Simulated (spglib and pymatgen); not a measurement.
```
Ba(AlGa)2
1.0
   -2.25088     2.25088     5.56066
    2.25088    -2.25088     5.56066
    2.25088     2.25088    -5.56066
Ba Al Ga
1 2 2
Cartesian
  0.00000   0.00000   0.00000
  0.00000   2.25088   2.78033
  2.25088   0.00000   2.78033
  0.00000   0.00000   4.22288
  0.00000   0.00000   6.89844
```

Problem. Compute the reciprocal basis b1, b2, b3 (a_i·b_j = 2π δ_ij).

Solution. rows in 1/Å:
```
0.0000  1.3957  0.5650
1.3957  0.0000  0.5650
1.3957  1.3957  0.0000
```

Zone volume 2.201 Å⁻³.

Problem. Reduce the Γ-centred 8×8×8 Monkhorst–Pack mesh by symmetry and time reversal: how many points are left?

Solution. 59 of 512.

Problem. Which high-symmetry points and path would a band plot use?

Solution. Several could match; the one computed here: the path of Hinuma et al. (seekpath, lattice type tI2): Γ–X, X–P, P–N, N–Γ, Γ–M, M–S, S_0–Γ, X–R, G–M.

| point | k1 | k2 | k3 |
|---|---|---|---|
| Γ | 0.0000 | 0.0000 | 0.0000 |
| X | 0.0000 | 0.0000 | 0.5000 |
| P | 0.2500 | 0.2500 | 0.2500 |
| N | 0.0000 | 0.5000 | 0.0000 |
| M | 0.5000 | 0.5000 | -0.5000 |
| S | 0.2910 | 0.7090 | -0.2910 |
| S_0 | -0.2910 | 0.2910 | 0.2910 |
| R | -0.0819 | 0.0819 | 0.5000 |
| G | 0.5000 | 0.5000 | -0.0819 |

Coordinates from mp-1207061 of the Materials Project (computed, not measured). Worked out with spglib and pymatgen to 0.01 Å.
